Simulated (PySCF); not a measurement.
Gas-phase reaction: 2 SiH₂Cl₂ → SiH₃Cl + SiHCl₂ + Cl

Method: PySCF energies (xtb for GFN2) plus ideal-gas RRHO corrections (1 bar). † marks an energy on the PBE0/def2-TZVP geometry and frequencies; other levels use their own. MP2 and CCSD(T) freeze the core. Open shells (unrestricted): SiHCl₂ (multiplicity 2), Cl (multiplicity 2, electronic degeneracy 6); the rest are closed-shell singlets. GFN2 has no spin-polarisation term. Spin-orbit splitting is ignored; it lowers the true energy and changes the entropy of Cl. B3LYP is the form with VWN-RPA correlation. SiHCl₂: computed as isolated molecules; such fragments, hydroxides, amides, oligomers or adducts are transient or little studied in the gas. MP2 isn't extrapolated to the basis-set limit; its ΔH°(298 K) is 440.7 kJ in def2-SVP and 475.3 kJ in def2-TZVPP. CCSD(T) isn't extrapolated to the basis-set limit; its ΔH°(298 K) is 423.4 kJ in def2-SVP and 451.7 kJ in def2-TZVPP. The harmonic model lacks anharmonicity and excited electronic states, which grow with temperature; levels with a mode under 35 cm⁻¹ are left out.

| level | ΔE electronic, kJ | ΔH°(298 K), kJ | ΔS°(298 K), J/K | ΔG°(1000 K), kJ |
|---|---|---|---|---|
| B3LYP/def2-TZVP† | 439 | 433 | 142 | 291 |
| CCSD(T)/def2-SVP† | 429 | 423 | 142 | 281 |
| CCSD(T)/def2-TZVPP† | 458 | 452 | 142 | 309 |
| GFN2-xTB | 464 | 460 | 139 | 321 |
| M06-2X/def2-TZVP† | 465 | 459 | 142 | 316 |
| MP2/def2-SVP† | 447 | 441 | 142 | 298 |
| PBE0/def2-QZVP† | 455 | 449 | 142 | 307 |
| PBE0/def2-SVP† | 448 | 442 | 142 | 299 |
| LDA/def2-TZVP† | 516 | 510 | 142 | 368 |
| ωB97X-V/def2-TZVP† | 472 | 466 | 142 | 324 |
ΔH° is lowest at CCSD(T)/def2-SVP† and highest at LDA/def2-TZVP†. No reference value is set beside these.
